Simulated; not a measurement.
# Al(100) / 1 layer Ag(100) / Al(100): resistance against film thickness, part 2 of 2

Aim: what a thin film of another metal adds to the resistance, first Al(100) / 1 layer Ag(100) / Al(100).

unnamed code; plane-wave DFT, PBEsol, PAW files; ballistic transport by layer matching (Landauer), zero bias; PAW set soft_1.

So far. Step 5 (With 7 layers, k-mesh 13×13×1, film layers 7): The conductance of the junction is 4.2e14 S/m², 3.7 % over the 4.1e14 S/m² of the last finished run, within the error estimates, leads' steps apart, of 8.8 and 9.3 %. The estimate from the leads' steps, 14 %, is larger still.

## (6) With 9 layers, k-mesh 13×13×1, film layers 9

The stack now holds 9 film layers; the k-mesh follows the cell, and the energies span -0.27 to 0.27 eV.

System of this step: Al(100) / 9 layers Ag(100) / Al(100). The cell holds 18 atoms: 9 Al and 9 Ag. Its edges and angles: a = 2.862 Å, b = 2.862 Å, c = 36.953 Å, α = 90.0°, β = 90.0°, γ = 90.0°. It derives from Al and Ag. Regions: lead, 9 atoms (9 Al); films, 9 atoms (9 Ag). The structure is stacked along c, and the current runs across the ab planes.

input.yaml reads:

```yaml
crystal:
  lattice:
    - [2.862347037, 0.0, 0.0]
    - [0.0, 2.862347037, 0.0]
    - [0.0, 0.0, 36.9527245639]
  atoms:
    - { symbol: Al, position: [0.0, 0.0, 0.0273861403] }
    - { symbol: Al, position: [0.5, 0.5, 0.082158421] }
    - { symbol: Al, position: [0.0, 0.0, 0.1369307016] }
    - { symbol: Al, position: [0.5, 0.5, 0.1917029822] }
    - { symbol: Ag, position: [0.0, 0.0, 0.2472585378] }
    - { symbol: Ag, position: [0.5, 0.5, 0.3035973683] }
    - { symbol: Ag, position: [0.0, 0.0, 0.3599361987] }
    - { symbol: Ag, position: [0.5, 0.5, 0.4162750292] }
    - { symbol: Ag, position: [0.0, 0.0, 0.4726138597] }
    - { symbol: Ag, position: [0.5, 0.5, 0.5289526902] }
    - { symbol: Ag, position: [0.0, 0.0, 0.5852915206] }
    - { symbol: Ag, position: [0.5, 0.5, 0.6416303511] }
    - { symbol: Ag, position: [0.0, 0.0, 0.6979691816] }
    - { symbol: Al, position: [0.5, 0.5, 0.7535247371] }
    - { symbol: Al, position: [0.0, 0.0, 0.8082970178] }
    - { symbol: Al, position: [0.5, 0.5, 0.8630692984] }
    - { symbol: Al, position: [0.0, 0.0, 0.917841579] }
    - { symbol: Al, position: [0.5, 0.5, 0.9726138597] }
kpoints:
  mp_grid: { grid: [13, 13, 1] }
hamiltonian:
  xc: pbesol
  pseudopotentials: { kind: paw, paw: { folder: soft_1 }, xc_functional: pbe }
scf:
  occupations: { method: fermi_dirac, width: 0.1 }
output:
  transmission:
    leads: [[0, 1]]
    kmesh: [26, 26]
    e_range: [-0.27, 0.27]
    de: 0.036
  write_potential: true
  write_density: true
  volumetric_format: npy
```

Launch:

```
$ dft run input.yaml --threads 4 --pin off --max-ram 8192MiB --backend cpu --events-out ev --progress --plain --runs-dir out
```

Wall time 2.4 min (4 threads of Arm Neoverse N1, shared host); peak memory 1.3 GiB.

This step gave:

```yaml
free_energy: -72421.8805 eV
energy_at_zero_smearing: -72421.7847 eV
fermi_energy: 12.56 eV
step_of_the_lead_s_potential: 28.5 meV
estimated_errors_of_the_lead_s_conductance: 0, 5.4, 0.2 % (band edges, k-mesh, distance from neutral)
lead_conductance_per_cell: 1.619 G₀
conductance_of_the_junction: 4.15e14 S/m²
junction_conductance_per_cell: 0.4384 G₀
estimated_errors_of_the_junction_s_conductance: 0.1, 0, 12, 15.2, 0.7 % (energy step, band edges, k-mesh, leads' steps, distance from neutral)
area_resistance_that_the_stack_adds_contact_term_taken_off_spin_by_spin: 1.759 fΩ m²
```

Per spin. Table of transmission, zone mean by energy, zero at the Fermi level:

```
energy (eV)  transmission, zone mean
     -0.270                    0.410
     -0.234                    0.417
     -0.198                    0.426
     -0.162                    0.422
     -0.126                    0.426
     -0.090                    0.441
     -0.054                    0.439
     -0.018                    0.431
      0.018                    0.439
      0.054                    0.447
      0.090                    0.448
      0.126                    0.459
      0.162                    0.477
      0.198                    0.479
      0.234                    0.505
      0.270                    0.488
```

The conductance of the junction is 4.1e14 S/m², 1.4 % under the 4.2e14 S/m² of the last finished run, within the error estimates, leads' steps apart, of 9.3 and 12 %. The estimate from the leads' steps, 15 %, is larger still.

## (7) The ladder

Times are for 4 threads of Arm Neoverse N1, shared host. The series side by side:

| no. | film layers | area resistance that the stack adds (contact term taken off, spin by spin) (fΩ m²) | conductance of the junction (S/m²) | time | memory (GiB) |
| --- | --- | --- | --- | --- | --- |
| 1 | 1 | 0.7902 | 6.93e14 | 2.6 min | 0.58 |
| 2 | 3 | 1.529 | 4.58e14 | 86 s | 0.64 |
| 3 | 5 | 1.812 | 4.06e14 | 100 s | 0.84 |
| 4 | 7 | 1.725 | 4.21e14 | 2 min | 1.1 |
| 5 | 9 | 1.759 | 4.15e14 | 2.4 min | 1.3 |

## (8) With 3 layers

The same run once more with an input made wrong on purpose.

This step: plane-wave DFT, PBEsol, PAW files; ballistic transport by layer matching (Landauer), zero bias; changed: basis.ecutrho_ratio = 1, scf.max_iter = 50.

System of this step: Al(100) / 3 layers Ag(100) / Al(100). The cell holds 12 atoms: 9 Al and 3 Ag. Its edges and angles: a = 2.862 Å, b = 2.862 Å, c = 24.461 Å, α = 90.0°, β = 90.0°, γ = 90.0°. It derives from Al and Ag. Regions: lead, 9 atoms (9 Al); films, 3 atoms (3 Ag). The structure is stacked along c, and the current runs across the ab planes.

input.yaml, the sections that differ from step 6:

```yaml
crystal:
  lattice:
    - [2.862347037, 0.0, 0.0]
    - [0.0, 2.862347037, 0.0]
    - [0.0, 0.0, 24.4614848546]
  atoms:
    - { symbol: Al, position: [0.0, 0.0, 0.0413708532] }
    - { symbol: Al, position: [0.5, 0.5, 0.1241125597] }
    - { symbol: Al, position: [0.0, 0.0, 0.2068542662] }
    - { symbol: Al, position: [0.5, 0.5, 0.2895959727] }
    - { symbol: Ag, position: [0.0, 0.0, 0.3735209329] }
    - { symbol: Ag, position: [0.5, 0.5, 0.4586291468] }
    - { symbol: Ag, position: [0.0, 0.0, 0.5437373606] }
    - { symbol: Al, position: [0.5, 0.5, 0.6276623208] }
    - { symbol: Al, position: [0.0, 0.0, 0.7104040273] }
    - { symbol: Al, position: [0.5, 0.5, 0.7931457338] }
    - { symbol: Al, position: [0.0, 0.0, 0.8758874403] }
    - { symbol: Al, position: [0.5, 0.5, 0.9586291468] }
scf:
  occupations: { method: fermi_dirac, width: 0.1 }
  max_iter: 50
basis:
  ecutrho_ratio: 1
# kpoints, hamiltonian, output: as in step 6
```

It took 0.04 s on 4 threads; peak memory 0.031 GiB.

The run ended with an error.

The program's message: “Error: output.transmission: <on plane waves> with basis.ecutrho_ratio < 4 — the transmission reads the potential up to twice the cutoff's wavenumber, and below a ratio of 4 the run has it in part; rai …”

The change that led to it: basis.ecutrho_ratio = 1.

## (9) What came out

| Property | Result |
| --- | --- |
| area resistance, 1 layer | 0.790 fΩ m² |
| area resistance, 3 layers | 1.53 fΩ m² |
| area resistance, 5 layers | 1.81 fΩ m² |
| area resistance, 7 layers | 1.73 fΩ m² |
| area resistance, 9 layers | 1.76 fΩ m² |

What this shows: The stack adds 0.79 fΩ m² with 1 layer and 1.8 fΩ m² with 9. From 3 to 9 layers it grows by 15 %, though no single step exceeds the two runs' error estimates together; nothing scatters inside a perfect film, so this is no ohmic growth. Atoms sit on ideal sites and aren't relaxed. A lead's potential steps by up to 28 meV from period to period, which the log calls too much, so longer leads could move the result. The program's error estimates for the conductances, leads' steps apart, run from 5.7 to 12 %. Ag(100) is compressed by 0.94 % in plane to fit Al(100).

[Logs are printed without paths, hosts, clocks, repeated set-up lines and the standing remarks that a program may print on its own settings, such as how far it seeks lower states.]

[Hosts, paths, dates, database ids (printed as entryN), source tags and the programs' standing remarks are cut or masked in the printed files.]
